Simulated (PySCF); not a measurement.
Gas-phase reaction: AlCl3 + 2 AlH3 → 3 AlH2Cl

Computed with PySCF and rigid-rotor harmonic-oscillator thermochemistry at 1 bar. † marks an energy on the PBE0/def2-TZVP geometry and frequencies; other levels use their own. 6-31G* has spherical d functions here. All species are closed-shell singlets. AlH3, AlH2Cl: computed as isolated molecules; such fragments, hydroxides, amides, oligomers or adducts are transient or little studied in the gas.

PBE0/def2-TZVP gives ΔH°(298 K) = -26 kJ.

What do r2SCAN/def2-TZVP†, HF/6-31G*, PBE/def2-TZVP† give?

r2SCAN/def2-TZVP†: -24 kJ; HF/6-31G*: -31 kJ; PBE/def2-TZVP†: -28 kJ. For scale, ΔH°(298 K) is -26 kJ at this level, -24 kJ at ωB97M-V/def2-TZVP†, and runs from -82 to -20 kJ over the 20 levels computed († marks an energy on the PBE0/def2-TZVP geometry).
